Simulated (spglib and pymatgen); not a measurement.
Simulated powder pattern, Cu Kα, λ = 1.54184 Å (kinematic, ideal powder, no thermal factors, no anomalous dispersion; the 14 strongest lines at most, above 1 %, up to 2θ = 90°):

| 2θ (°) | I/Imax (%) |
|---|---|
| 10.24 | 40 |
| 23.03 | 5.0 |
| 27.32 | 14 |
| 29.25 | 100 |
| 34.44 | 10.0 |
| 37.55 | 8.6 |
| 41.84 | 70 |
| 48.30 | 5.3 |
| 51.87 | 23 |
| 55.27 | 9.0 |
| 59.61 | 7.8 |
| 60.66 | 10 |
| 68.75 | 26 |
| 76.41 | 18 |

**Question.** To which candidate does the pattern belong?
(A) La(P3Ru)4, Im-3 (No. 204), a = b = c = 8.0797 Å, α = β = γ = 90.00°
(B) La5Bi3Br, P6₃/mcm (No. 193), a = b = 9.8321 Å, c = 6.8591 Å, α = β = 90.00°, γ = 120.00°
(C) La3RuBr3, I4₁32 (No. 214), a = b = c = 12.2129 Å, α = β = γ = 90.00°
(D) La(Sb3Ru)4, Im-3 (No. 204), a = b = c = 9.3372 Å, α = β = γ = 90.00°

**Answer.** C, La3RuBr3, I4₁32 (No. 214), a = b = c = 12.2129 Å, α = β = γ = 90.00°

Other candidates: La5Bi3Br, DFT-relaxed, Materials Project mp-30212; La(P3Ru)4, DFT-relaxed, Materials Project mp-15727; La(Sb3Ru)4, DFT-relaxed, Materials Project mp-1188603.

Structure: Materials Project mp-1192912, relaxed with DFT. (spglib and pymatgen; tolerance 0.01 Å.)
